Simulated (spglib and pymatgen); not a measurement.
# Sn4Pt in Ccce

Space group Ccce, origin choice 1 (No. 68); a = 6.457 Å, b = 11.473 Å, c = 6.462 Å, α = 90.00°, β = 90.00°, γ = 90.00°

| atom | site | symmetry | x | y | z |
|---|---|---|---|---|---|
| Sn | 16i | 1 | 0.1662 | 0.1258 | 0.1651 |
| Pt | 4b | 222 | 0.5000 | 0.5000 | 0.5000 |

Q: How many optical modes are there at Γ, of which symmetry, and which show in IR and Raman spectra?

A: Point group mmm, 10 atoms in the primitive cell, 30 modes. Γ = 3Ag + 4B1g + 4B2g + 4B3g + 3Au + 4B1u + 4B2u + 4B3u. Acoustic: B1u + B2u + B3u. IR active: 3B1u + 3B2u + 3B3u. Raman active: 3Ag + 4B1g + 4B2g + 4B3g. Silent: 3Au. (Labels as in phonopy's character tables, standard setting.)

Coordinates from mp-20662 of the Materials Project (computed, not measured). Worked out with spglib and pymatgen to 0.01 Å.
